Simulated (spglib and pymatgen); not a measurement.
Space group P4/mbm (No. 127); a = b = 5.586 Å, c = 3.938 Å, α = β = γ = 90.00°

```tsv
atom	site	symmetry	x	y	z
Ga	2c	m.mm	0.0000	0.5000	0.5000
Pt	4g	m.2m	0.2625	0.2375	0.0000
Pt	2b	4/m..	0.5000	0.5000	0.5000
```

**Question.** Generate every atomic position in the conventional cell.

**Answer.** 8 atoms, in fractional coordinates:

```
atom       x       y       z
----  ------  ------  ------
Ga    0.0000  0.5000  0.5000
Ga    0.5000  0.0000  0.5000
Pt    0.2375  0.7375  0.0000
Pt    0.2625  0.2375  0.0000
Pt    0.7375  0.7625  0.0000
Pt    0.7625  0.2625  0.0000
Pt    0.0000  0.0000  0.5000
Pt    0.5000  0.5000  0.5000
```

Structure: Materials Project mp-1078666, relaxed with DFT. Worked out with spglib and pymatgen to 0.01 Å.
